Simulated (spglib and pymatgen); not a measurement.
This cell was written in a non-standard basis with a shifted origin.

```cif
data_Cs2F5Mn
_chemical_formula_sum 'Cs2 F5 Mn1'
_space_group_name_H-M_alt 'P 1'
_space_group_IT_number 1
_cell_length_a 4.26885
_cell_length_b 6.34379
_cell_length_c 7.64636
_cell_angle_alpha 90.000
_cell_angle_beta 123.937
_cell_angle_gamma 90.000
loop_
_space_group_symop_operation_xyz
  'x, y, z'
loop_
_atom_site_label
_atom_site_type_symbol
_atom_site_fract_x
_atom_site_fract_y
_atom_site_fract_z
_atom_site_occupancy
Cs1 Cs 0.58907 0.53239 0.07082 1
Cs2 Cs 0.08907 0.03239 0.57082 1
F1 F 0.79707 0.32439 0.77882 1
F2 F 0.38107 0.74039 0.36282 1
F3 F 0.38107 0.32439 0.36282 1
F4 F 0.79707 0.74039 0.77882 1
F5 F 0.08907 0.53239 0.57082 1
Mn1 Mn 0.58907 0.53239 0.57082 1
```

Q: Determine the space group and list the independent atoms.

A: Tetragonal, point group 4/mmm, Pearson symbol tP8; the primitive cell holds 8 atoms. Sites, in one of the equivalent choices of origin:

Space group P4/mmm (No. 123); a = b = 6.3438 Å, c = 4.2688 Å, α = β = γ = 90.00°

```
atom  site  symmetry       x       y       z
----  ----  --------  ------  ------  ------
Cs      2e      mmm.  0.0000  0.5000  0.5000
Mn      1a     4/mmm  0.0000  0.0000  0.0000
F       4j      m.2m  0.2080  0.2080  0.0000
F       1b     4/mmm  0.0000  0.0000  0.5000
```

Coordinates from mp-555223 of the Materials Project (computed, not measured). By spglib and pymatgen, symprec 0.01 Å.
